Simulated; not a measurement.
# Fermi-contact shifts in Li2MnPCO7

Wanted: contact shifts and dipolar anisotropies of 7Li, 31P and 13C in paramagnetic Li2MnPCO7 at 330 K.

Calculated with an electronic-structure code; DFT, PBEsol+U, plane-wave PAW, default files (PAW set soft_2), collinear spin, scalar-relativistic.

## 1. The starting structure

The cell holds 24 atoms: 2 Mn, 2 P, 14 O, 2 C and 4 Li. Cell: a = 5.285 Å, b = 6.341 Å, c = 8.458 Å, α = 91.3°, β = 92.3°, γ = 91.5°.

The cell is a computed entry of the Materials Project; it need not be the form that is stable at ambient conditions. The atoms were relaxed beforehand at this level of theory at fixed cell, with all moments parallel.

## 2. All moments parallel

With all Mn moments parallel, the spin density at each nucleus is that of the fully magnetised paramagnet. A Hubbard U holds the open shell closer to the ion than the plain functional does, which changes how much spin reaches the ligands.

Contents of input.yaml:

```yaml
crystal:
  lattice:
    - [5.2846839391, 0.0, 0.0]
    - [-0.1688895515, 6.3383885223, 0.0]
    - [-0.3422693955, -0.1988059259, 8.4484686543]
  atoms:
    - { symbol: Mn, position: [0.3541480701, 0.6862256534, 0.3488111233], spin: 4.0 }
    - { symbol: Mn, position: [0.90037181, 0.2099611281, 0.6566119444], spin: 4.0 }
    - { symbol: P, position: [0.8340411298, 0.6962952196, 0.5652385275] }
    - { symbol: P, position: [0.4204595167, 0.1999084435, 0.4401920316] }
    - { symbol: O, position: [0.3166532526, 0.2157188719, 0.6074625895] }
    - { symbol: O, position: [0.9378749771, 0.6804828201, 0.3979801028] }
    - { symbol: O, position: [0.536263349, 0.6694959373, 0.5518535381] }
    - { symbol: O, position: [0.7182445741, 0.2267393056, 0.453569173] }
    - { symbol: O, position: [0.9430607605, 0.5190345242, 0.6706390036] }
    - { symbol: O, position: [0.311426799, 0.3771489935, 0.3347818865] }
    - { symbol: O, position: [0.9112692813, 0.9037913879, 0.6527528751] }
    - { symbol: O, position: [0.3432677195, 0.9923994228, 0.3526991174] }
    - { symbol: O, position: [0.6516754673, 0.1954548682, 0.8695292559] }
    - { symbol: O, position: [0.6028521322, 0.7005812503, 0.135921277] }
    - { symbol: O, position: [0.0639036927, 0.2016334379, 0.8688198568] }
    - { symbol: O, position: [0.1906296824, 0.6946195582, 0.1366225244] }
    - { symbol: O, position: [0.3774292308, 0.7363687418, 0.905067137] }
    - { symbol: O, position: [0.877143189, 0.1597172799, 0.1003641709] }
    - { symbol: C, position: [0.8579606716, 0.184803508, 0.9529757905] }
    - { symbol: C, position: [0.3965758828, 0.7113217263, 0.0524581228] }
    - { symbol: Li, position: [0.3246540049, 0.5231835554, 0.732607767] }
    - { symbol: Li, position: [0.9297697363, 0.3730649351, 0.2727864423] }
    - { symbol: Li, position: [0.3546916908, 0.0260801077, 0.816551889] }
    - { symbol: Li, position: [0.8997853797, 0.8701113231, 0.1888568538] }
magnetization:
  spin_polarized: true
kpoints:
  mp_grid: { grid: [5, 4, 3] }
scf:
  lower_state_search: "off"
  occupations: { method: fermi_dirac, width: 0.02 }
hamiltonian:
  xc: pbesol
  hubbard: [{ species: Mn, l: d, u_eff: 3.9 }]
output:
  efg:
    contact_densities: true
    quadrupole_moments_barn: { Mn: 0.33, O: -0.02558, Li: -0.0401 }
  forces: false
  write_density: true
  write_potential: true
  elf: true
  volumetric_format: npy
```

Command:

```
$ dft run input.yaml --threads 4 --pin off --max-ram 16384MiB --backend cpu --events-out ev --progress --plain --runs-dir out
```

Numbers of over 12 decimals in the logs are rounded to 6 here.

Log:

```text
[a pick of lines, long numbers rounded; other set-up, energy and force rows are left out]
Functional definition: PBEsol
Crystal: 24 atoms, lattice volume = 282.993 Å³
Basis set: ecut = 420 eV, 5515 PW (Γ)
Symmetry: 1 space group operations
Magnetic group: BNS 1.1 (UNI 1), of the structure as read, at distance tolerance 6.6e-5 Å
k-points: 31 of 60 (time reversal used)
Functional: x = pbesol(κ = 0.804, μ = 0.123457), c = pbesol(β = 0.046)
SCF iter   1: F=—  HF=-18426.644747 eV  |F-HF|=—  |Δ(HF+E_count)|=         —  Δρ=2.99e-1 (↑1.23e-1 ↓2.99e-1)  dr2=7.48e2  dr2_m=2.43e1  M=2.415 μB ∫|m|=2.441 μB  β_m=0.30  ethr=3.10e-3  ⟨swp⟩=6.8  Hψ=28071  notcnv=0  defer=231
preconditioner: auto → Kerker (q_TF=auto, 2.438 Å⁻¹)  [metal: Δε(μ)=0.002 eV  Ē_g=15.465 eV  σ=0.020 eV  W_gap=0.03  n_scr=66 (ndim 8)  ℏωp=24.2 eV  f_vac=0.064  D(μ)=21.55/eV (n_scr^D=230)]
SCF iter   2: F=—  HF=-18396.018595 eV  |F-HF|=—  |Δ(HF+E_count)|=    3.06e1  Δρ=8.79e-2 (↑8.79e-2 ↓8.12e-2)  dr2=5.40e1  dr2_m=8.96e-1  M=8.000 μB ∫|m|=8.426 μB  β_m=0.30  ethr=3.10e-3  ⟨swp⟩=6.0  Hψ=18083  notcnv=0  defer=1182
preconditioner: auto → Resta (q_TF=auto, 2.438 Å⁻¹)  ε∞=3.2  [insulator: Δε(μ)=0.891 eV  Ē_g=16.168 eV  σ=0.020 eV  W_gap=1.00  n_scr=66 (ndim 8)  ℏωp=24.2 eV  f_vac=0.044  D(μ)=0.00/eV (n_scr^D=0)  ε∞_Penn≈3.2]
SCF iter   3: F=—  HF=-18385.628367 eV  |F-HF|=—  |Δ(HF+E_count)|=    1.04e1  Δρ=4.93e-2 (↑4.27e-2 ↓4.93e-2)  dr2=1.58e1  dr2_m=5.16e-1  M=8.000 μB ∫|m|=8.567 μB  β_m=0.30  ethr=3.10e-3  ⟨swp⟩=4.2  Hψ=12927  notcnv=0  defer=1247
SCF iter   4: F=—  HF=-18383.080421 eV  |F-HF|=—  |Δ(HF+E_count)|=    2.55e0  Δρ=2.56e-2 (↑1.98e-2 ↓2.56e-2)  dr2=2.96e0  dr2_m=5.05e-1  M=8.000 μB ∫|m|=8.746 μB  β_m=0.39  ethr=3.10e-3  ⟨swp⟩=3.5  Hψ=12460  notcnv=0  defer=1241
SCF iter   5: F=—  HF=-18383.218559 eV  |F-HF|=—  |Δ(HF+E_count)|=   1.38e-1  Δρ=1.47e-2 (↑1.06e-2 ↓1.47e-2)  dr2=8.82e-1  dr2_m=1.74e-1  M=8.000 μB ∫|m|=8.803 μB  β_m=0.58  ethr=2.06e-3  ⟨swp⟩=2.9  Hψ=8623  notcnv=0  defer=1237
SCF iter   6: F=—  HF=-18383.482068 eV  |F-HF|=—  |Δ(HF+E_count)|=   2.64e-1  Δρ=4.41e-3 (↑4.41e-3 ↓3.93e-3)  dr2=1.81e-1  dr2_m=5.57e-3  M=8.000 μB ∫|m|=8.843 μB  β_m=0.55  ethr=6.12e-4  ⟨swp⟩=3.3  Hψ=10677  notcnv=0  defer=1238
SCF iter   7: F=—  HF=-18383.462639 eV  |F-HF|=—  |Δ(HF+E_count)|=   1.94e-2  Δρ=1.55e-3 (↑1.55e-3 ↓1.23e-3)  dr2=2.52e-2  dr2_m=6.01e-4  M=8.000 μB ∫|m|=8.834 μB  β_m=0.67  ethr=1.25e-4  ⟨swp⟩=3.0  Hψ=10705  notcnv=0  defer=1237
SCF iter   8: F=—  HF=-18383.476016 eV  |F-HF|=—  |Δ(HF+E_count)|=   1.34e-2  Δρ=6.76e-4 (↑6.76e-4 ↓6.40e-4)  dr2=6.38e-3  dr2_m=4.82e-5  M=8.000 μB ∫|m|=8.834 μB  β_m=0.79  ethr=1.75e-5  ⟨swp⟩=3.4  Hψ=9163  notcnv=0  defer=1237
SCF iter   9: F=—  HF=-18383.481039 eV  |F-HF|=—  |Δ(HF+E_count)|=   5.02e-3  Δρ=5.98e-4 (↑5.98e-4 ↓4.86e-4)  dr2=3.21e-3  dr2_m=3.00e-5  M=8.000 μB ∫|m|=8.827 μB  β_m=0.73  ethr=4.43e-6  ⟨swp⟩=2.7  Hψ=9384  notcnv=0  defer=1237
SCF iter  10: F=—  HF=-18383.481965 eV  |F-HF|=—  |Δ(HF+E_count)|=   9.26e-4  Δρ=1.71e-4 (↑1.71e-4 ↓1.43e-4)  dr2=2.22e-4  dr2_m=7.14e-6  M=8.000 μB ∫|m|=8.826 μB  β_m=0.69  ethr=2.23e-6  ⟨swp⟩=2.8  Hψ=9374  notcnv=0  defer=1237
SCF iter  11: F=—  HF=-18383.482132 eV  |F-HF|=—  |Δ(HF+E_count)|=   1.67e-4  Δρ=1.02e-4 (↑1.02e-4 ↓4.65e-5)  dr2=4.67e-5  dr2_m=4.26e-6  M=8.000 μB ∫|m|=8.824 μB  β_m=0.73  ethr=1.54e-7  ⟨swp⟩=3.0  Hψ=8833  notcnv=0  defer=1237
SCF iter  12: F=—  HF=-18383.482118 eV  |F-HF|=—  |Δ(HF+E_count)|=   1.42e-5  Δρ=4.35e-5 (↑4.35e-5 ↓2.66e-5)  dr2=1.08e-5  dr2_m=5.87e-7  M=8.000 μB ∫|m|=8.824 μB  β_m=0.87  ethr=3.24e-8  ⟨swp⟩=2.1  Hψ=8110  notcnv=0  defer=1237
SCF iter  13: F=—  HF=-18383.482135 eV  |F-HF|=—  |Δ(HF+E_count)|=   1.69e-5  Δρ=2.42e-5 (↑2.42e-5 ↓1.44e-5)  dr2=3.33e-6  dr2_m=1.44e-7  M=8.000 μB ∫|m|=8.824 μB  β_m=0.81  ethr=7.48e-9  ⟨swp⟩=2.8  Hψ=8165  notcnv=0  defer=1237
SCF iter  14: F=—  HF=-18383.482136 eV  |F-HF|=—  |Δ(HF+E_count)|=   1.05e-6  Δρ=8.60e-6 (↑8.60e-6 ↓6.44e-6)  dr2=5.17e-7  dr2_m=1.54e-8  M=8.000 μB ∫|m|=8.824 μB  β_m=0.73  ethr=2.32e-9  ⟨swp⟩=2.4  Hψ=9384  notcnv=0  defer=1237
SCF iter  15: F=—  HF=-18383.482136 eV  |F-HF|=—  |Δ(HF+E_count)|=   1.74e-7  Δρ=5.01e-6 (↑5.01e-6 ↓3.20e-6)  dr2=1.59e-7  dr2_m=5.18e-9  M=8.000 μB ∫|m|=8.824 μB  β_m=0.64  ethr=3.59e-10  ⟨swp⟩=2.4  Hψ=9575  notcnv=0  defer=1237
SCF iter  16: F=-18383.482136 eV  HF=-18383.482136 eV  |F-HF|=1.71e-8  |Δ(HF+E_count)|=  7.93e-10  Δρ=1.63e-6 (↑1.63e-6 ↓1.14e-6)  dr2=2.03e-8  dr2_m=7.45e-10  M=8.000 μB ∫|m|=8.824 μB  ethr=6.94e-11  ⟨swp⟩=17.3  Hψ=33393  notcnv=0
SCF 1 converged in 16 iterations: F = -18383.482136 eV  dr2 = 2.03e-8
SCF converged after 16 iterations
Magnetization: 8.0000 μB (76.0000 up, 68.0000 down)
Absolute magnetization: 8.8403 μB (∫|ρ↑−ρ↓|, with the PAW one-centre terms)
[...]
atom   6  O  V_zz =    +8.165591   η = 0.2621   by run symmetry: allowed   C_q = -5.0506 MHz
            electrostatic potential = -618.493044 V   contact ρ = 2142.856285 e/Å³   contact ρ_s (e/Å³): all electrons +0.499868, valence +0.551989
  atom   7  O  V_zz =    +9.322037   η = 0.7799   by run symmetry: allowed   C_q = -5.7659 MHz
            electrostatic potential = -617.848960 V   contact ρ = 2142.461375 e/Å³   contact ρ_s (e/Å³): all electrons -0.020262, valence -0.047515
  atom   8  O  V_zz =    +9.321877   η = 0.7802   by run symmetry: allowed   C_q = -5.7658 MHz
            electrostatic potential = -617.849340 V   contact ρ = 2142.461971 e/Å³   contact ρ_s (e/Å³): all electrons -0.020176, valence -0.047451
  atom   9  O  V_zz =    +9.670663   η = 0.4508   by run symmetry: allowed   C_q = -5.9815 MHz
            electrostatic potential = -618.127869 V   contact ρ = 2142.431600 e/Å³   contact ρ_s (e/Å³): all electrons +0.089058, valence +0.046310
  atom  10  O  V_zz =    +9.669314   η = 0.4508   by run symmetry: allowed   C_q = -5.9807 MHz
            electrostatic potential = -618.128100 V   contact ρ = 2142.432722 e/Å³   contact ρ_s (e/Å³): all electrons +0.089339, valence +0.046611
  atom  11  O  V_zz =   +10.506263   η = 0.2269   by run symmetry: allowed   C_q = -6.4984 MHz
            electrostatic potential = -618.358904 V   contact ρ = 2142.160187 e/Å³   contact ρ_s (e/Å³): all electrons +0.080061, valence +0.063702
  atom  12  O  V_zz =   +10.507135   η = 0.2264   by run symmetry: allowed   C_q = -6.4989 MHz
            electrostatic potential = -618.359370 V   contact ρ = 2142.159687 e/Å³   contact ρ_s (e/Å³): all electrons +0.080084, valence +0.063755
  atom  13  O  V_zz =   +10.245272   η = 0.7053   by run symmetry: allowed   C_q = -6.3369 MHz
            electrostatic potential = -618.405836 V   contact ρ = 2143.142255 e/Å³   contact ρ_s (e/Å³): all electrons +0.286240, valence +0.337372
  atom  14  O  V_zz =   +10.247028   η = 0.7049   by run symmetry: allowed   C_q = -6.3380 MHz
            electrostatic potential = -618.405465 V   contact ρ = 2143.143397 e/Å³   contact ρ_s (e/Å³): all electrons +0.286367, valence +0.337502
  atom  15  O  V_zz =    +9.919260   η = 0.3876   by run symmetry: allowed   C_q = -6.1353 MHz
            electrostatic potential = -617.760068 V   contact ρ = 2143.643161 e/Å³   contact ρ_s (e/Å³): all electrons +0.112002, valence -0.040109
  atom  16  O  V_zz =    +9.919802   η = 0.3876   by run symmetry: allowed   C_q = -6.1356 MHz
            electrostatic potential = -617.759802 V   contact ρ = 2143.642374 e/Å³   contact ρ_s (e/Å³): all electrons +0.111901, valence -0.040170
  atom  17  O  V_zz =   -12.020448   η = 0.8694   by run symmetry: allowed   C_q = +7.4349 MHz
            electrostatic potential = -618.451084 V   contact ρ = 2142.194739 e/Å³   contact ρ_s (e/Å³): all electrons -0.005515, valence -0.036346
  atom  18  O  V_zz =   -12.020097   η = 0.8695   by run symmetry: allowed   C_q = +7.4347 MHz
            electrostatic potential = -618.451542 V   contact ρ = 2142.194544 e/Å³   contact ρ_s (e/Å³): all electrons -0.005537, valence -0.036388
  atom  19  C  V_zz =    +2.504534   η = 0.4492   by run symmetry: allowed
            electrostatic potential = -407.403817 V   contact ρ = 860.095581 e/Å³   contact ρ_s (e/Å³): all electrons +0.065435, valence +0.072620
  atom  20  C  V_zz =    +2.504411   η = 0.4493   by run symmetry: allowed
            electrostatic potential = -407.403136 V   contact ρ = 860.095498 e/Å³   contact ρ_s (e/Å³): all electrons +0.065474, valence +0.072662
  atom  21  Li V_zz =    +0.160337   η = 0.9591   by run symmetry: allowed   C_q = -0.1555 MHz
            electrostatic potential = -166.208908 V   contact ρ = 92.865032 e/Å³   contact ρ_s (e/Å³): all electrons +0.004042, valence +0.003986
  atom  22  Li V_zz =    +0.160194   η = 0.9604   by run symmetry: allowed   C_q = -0.1553 MHz
            electrostatic potential = -166.207917 V   contact ρ = 92.864694 e/Å³   contact ρ_s (e/Å³): all electrons +0.004039, valence +0.003983
  atom  23  Li V_zz =    +0.126984   η = 0.4595   by run symmetry: allowed   C_q = -0.1231 MHz
            electrostatic potential = -166.701284 V   contact ρ = 92.931520 e/Å³   contact ρ_s (e/Å³): all electrons +0.001986, valence +0.001971
  atom  24  Li V_zz =    +0.127144   η = 0.4632   by run symmetry: allowed   C_q = -0.1233 MHz
            electrostatic potential = -166.701936 V   contact ρ = 92.931650 e/Å³   contact ρ_s (e/Å³): all electrons +0.001985, valence +0.001970
--- Band table (eV; the first three rows and the last of 62) ---
  k-point 0 ↑: bands = ["-77.8390", "-77.8386", "-46.8104", "-46.8102", "-46.6902", "-46.6898", "-46.4881", "-46.4878", "-39.6401", "-39.6394", "-39.2205", "-39.2199", "-18.4978", "-18.4506", "-17.4638", "-17.1712", "-15.5373", "-15.4911", "-15.1359", "-15.0809", "-14.9893", "-14.9461", "-14.7460", "-14.7284", "-14.6640", "-14.6538", "-5.6830", "-5.1375", "-4.7108", "-4.4835", "-3.5722", "-3.3662", "-3.3049", "-3.125 [...]
  k-point 1 ↑: bands = ["-77.8390", "-77.8386", "-46.8104", "-46.8102", "-46.6902", "-46.6898", "-46.4881", "-46.4878", "-39.6401", "-39.6394", "-39.2205", "-39.2199", "-18.4943", "-18.4532", "-17.4671", "-17.1707", "-15.5246", "-15.5001", "-15.1455", "-15.0622", "-14.9968", "-14.9463", "-14.7484", "-14.7284", "-14.6649", "-14.6539", "-5.6804", "-5.1286", "-4.7011", "-4.4905", "-3.5871", "-3.3310", "-3.2717", "-3.165 [...]
  k-point 2 ↑: bands = ["-77.8390", "-77.8386", "-46.8104", "-46.8102", "-46.6902", "-46.6898", "-46.4881", "-46.4878", "-39.6401", "-39.6394", "-39.2205", "-39.2199", "-18.4908", "-18.4564", "-17.4125", "-17.1934", "-15.5352", "-15.4993", "-15.1364", "-15.0818", "-14.9938", "-14.9482", "-14.7697", "-14.7254", "-14.6927", "-14.6658", "-5.4831", "-5.0703", "-4.6437", "-4.4581", "-3.5392", "-3.2968", "-3.2330", "-3.143 [...]
  k-point 30 ↓: bands = ["-73.5100", "-73.5098", "-42.8654", "-42.8653", "-42.5191", "-42.5188", "-41.8721", "-41.8719", "-39.6392", "-39.6384", "-39.2199", "-39.2194", "-18.4800", "-18.4641", "-17.3192", "-17.1865", "-15.5411", "-15.5236", "-15.1496", "-15.1372", "-15.0488", "-14.9616", "-14.7817", "-14.6887", "-14.6109", "-14.5765", "-5.0880", "-4.8485", "-4.4988", "-4.3199", "-3.2122", "-3.0904", "-2.8774", "-2.76 [...]
Occupation matrices written to <dir>
[key lines of the parts left out:]
Free energy (F): -18383.482136 eV
Fermi energy:    3.994159 eV
```

The job ended after 27 s (4 threads of AMD EPYC 9R45, shared host; peak memory 2 GiB).

The cell holds 8.00 μB on 2 Mn, so S = 2.00. The contact field is B = (2μ₀/3) μB ρ_s, 7.769 T for 1 e/Å³, and A_iso = γB/(2πS) sums over all ions. The valence part leaves out the polarisation of the shells that the files keep in the core (H has none; for Li and Na most or all inner electrons count as valence):

```
 site  atom  atoms in cell                                                   links to Mn  field (T)  valence part (T)  A_iso (MHz)
Li(1)    21              2           2 Mn through links of 85° (1), 96° (1) and 115° (1)     0.0314            0.0310        0.260
Li(2)    23              2           2 Mn through links of 85° (1), 98° (1) and 109° (1)     0.0154            0.0153        0.128
    P     3              2  4 Mn through links of 121 to 124° (2), 132° (1) and 147° (1)       2.82              2.76         24.3
    C    19              2                     1 Mn through links of 86° (1) and 99° (1)      0.508             0.564         2.72
 O(1)     5              2                                      bonded to 1 Mn at 2.25 Å       3.88              4.29        -11.2
 O(2)     7              2                                      bonded to 1 Mn at 1.94 Å     -0.157            -0.369        0.454
 O(3)     9              2                                      bonded to 1 Mn at 1.97 Å      0.692             0.360        -2.00
 O(4)    11              2                                      bonded to 1 Mn at 1.94 Å      0.622             0.495        -1.80
 O(5)    13              2                                      bonded to 1 Mn at 2.27 Å       2.22              2.62        -6.42
 O(6)    15              2                                      bonded to 1 Mn at 1.96 Å      0.870            -0.312        -2.51
 O(7)    17              2                                            no Mn within 3.2 Å    -0.0429            -0.282        0.124
```

Spin density in the ac plane at fractional y = 0.185, with atoms of Mn and P and O and C within 0.2 Å of it.

Ten even steps from '0' (-0.2 e/Å³) to '9' (4.9 e/Å³), each cell a mean:
```
000000000000000
000000000000000
000000000000000
000000000000000
000000000000000
000000000000000
000000000000132
200000000001497
200000000001498
100000000000122
000000000000000
000000000000000
000000000000000
000000000000000
000000000000000
000000000000000
000000000000000
000000000000000
000000000000000
000000000000000
000000000000000
000000000000000
000000000000000
000000000000000
```
Columns run along a (5.3 Å), rows up along c (8.5 Å). Atoms in or near the plane, at fractional coordinates: Mn at (0.90, 0.66), P at (0.42, 0.44), O at (0.32, 0.61), O at (0.65, 0.87), O at (0.06, 0.87), O at (0.88, 0.10), C at (0.86, 0.95).

## 3. Spin flips

Above the ordering point the moments are not free: their couplings set the Weiss constant, which scales every shift. Reversing one ion measures these couplings, and shows at once how much of each shift that ion sends.

input.yaml, as its differences from that of step 2:

```diff
@@ -6,4 +6,4 @@
   atoms:
-    - { symbol: Mn, position: [0.3541480701, 0.6862256534, 0.3488111233], spin: 4.0 }
-    - { symbol: Mn, position: [0.90037181, 0.2099611281, 0.6566119444], spin: 4.0 }
+    - { symbol: Mn, position: [0.3541480701, 0.6862256534, 0.3488111233], spin: -3.4 }
+    - { symbol: Mn, position: [0.90037181, 0.2099611281, 0.6566119444], spin: 3.4 }
     - { symbol: P, position: [0.8340411298, 0.6962952196, 0.5652385275] }
@@ -45,5 +45 @@
   forces: false
-  write_density: true
-  write_potential: true
-  elf: true
-  volumetric_format: npy
```

Log:

```text
[a pick of lines, long numbers rounded; other set-up, energy and force rows are left out]
[...]
atom   1  Mn V_zz =    +2.410994   η = 0.2877   by run symmetry: allowed   C_q = +19.2382 MHz
[...]
atom   2  Mn V_zz =    +2.411483   η = 0.2896   by run symmetry: allowed   C_q = +19.2421 MHz
[...]
atom   3  P  V_zz =    +1.426050   η = 0.8140   by run symmetry: allowed
[...]
atom   4  P  V_zz =    +1.427413   η = 0.8122   by run symmetry: allowed
[...]
atom   5  O  V_zz =    +8.169282   η = 0.2604   by run symmetry: allowed   C_q = -5.0529 MHz
[...]
atom   6  O  V_zz =    +8.169516   η = 0.2604   by run symmetry: allowed   C_q = -5.0530 MHz
[...]
atom   7  O  V_zz =    +9.303690   η = 0.7783   by run symmetry: allowed   C_q = -5.7545 MHz
[...]
atom   8  O  V_zz =    +9.303524   η = 0.7785   by run symmetry: allowed   C_q = -5.7544 MHz
[...]
atom  14  O  V_zz =   +10.247310   η = 0.7053   by run symmetry: allowed   C_q = -6.3382 MHz
[...]
atom  15  O  V_zz =    +9.919379   η = 0.3891   by run symmetry: allowed   C_q = -6.1354 MHz
[...]
atom  16  O  V_zz =    +9.919907   η = 0.3891   by run symmetry: allowed   C_q = -6.1357 MHz
[...]
atom  17  O  V_zz =   -12.017835   η = 0.8696   by run symmetry: allowed   C_q = +7.4333 MHz
[...]
atom  18  O  V_zz =   -12.017523   η = 0.8698   by run symmetry: allowed   C_q = +7.4331 MHz
[...]
atom  19  C  V_zz =    +2.504308   η = 0.4496   by run symmetry: allowed
[...]
atom  20  C  V_zz =    +2.504197   η = 0.4497   by run symmetry: allowed
[...]
atom  21  Li V_zz =    +0.160327   η = 0.9577   by run symmetry: allowed   C_q = -0.1555 MHz
[...]
atom  22  Li V_zz =    +0.160186   η = 0.9590   by run symmetry: allowed   C_q = -0.1553 MHz
[...]
atom  23  Li V_zz =    +0.126960   η = 0.4600   by run symmetry: allowed   C_q = -0.1231 MHz
[...]
atom  24  Li V_zz =    +0.127121   η = 0.4637   by run symmetry: allowed   C_q = -0.1233 MHz
[...]
Occupation matrices written to <dir>
```

It took 21 s on 4 threads; peak memory 2 GiB.

The parallel state has -18383.4821 eV at zero smearing. Each flip reverses one ion with all its periodic images. It gives an energy and, by half the change of the contact field, the share of that set of ions in each shift at 330 K (ppm; atoms of one site can get unlike shares):

```
atom reversed  energy (eV)  change (meV)    Li(1)    Li(2)            P           C         O(1)         O(2)        O(3)
          Mn1  -18383.4793           2.8  40 / 88  30 / 33  5200 / 6260  4.4 / 2070  475 / 15300  -1430 / 794  -19 / 2850
```

In mean-field theory Θ = ΔE (S + 1) / (6 S k_B): Θ = 8 K. Couplings between an ion and its own images are missing, and in this cell images lie no farther than 1.2 times the shortest distance between magnetic ions, so couplings that may matter are lost and this Θ is not relied on. Θ = 0 is used for the shifts.

## 4. Other levels of theory

Spin transfer to the ligands hangs on how far the functional delocalises the open shell, so other levels show how much the fields depend on it.

Contact fields (T) with all moments parallel; times on 4 threads of AMD EPYC 9R45, shared host.

```
              level  moment (μB)  time   Li(1)   Li(2)     P      C  O(1)     O(2)
PBEsol +U Mn 3.9 eV         8.00  27 s  0.0314  0.0154  2.82  0.508  3.88   -0.157
  PBEsol +U Mn 3 eV         8.00  22 s  0.0333  0.0139  2.86  0.484  4.09  -0.0243
  PBEsol +U Mn 5 eV         8.00  29 s  0.0295  0.0177  2.80  0.544  3.64   -0.332
```

(Part 1 of 2 ends here.)

[Logs are printed without paths, hosts, clocks, repeated set-up lines and the standing remarks that a program may print on its own settings, such as how far it seeks lower states.]

[Hosts, paths, dates, database ids (printed as entryN), source tags and the programs' standing remarks are cut or masked in the printed files.]
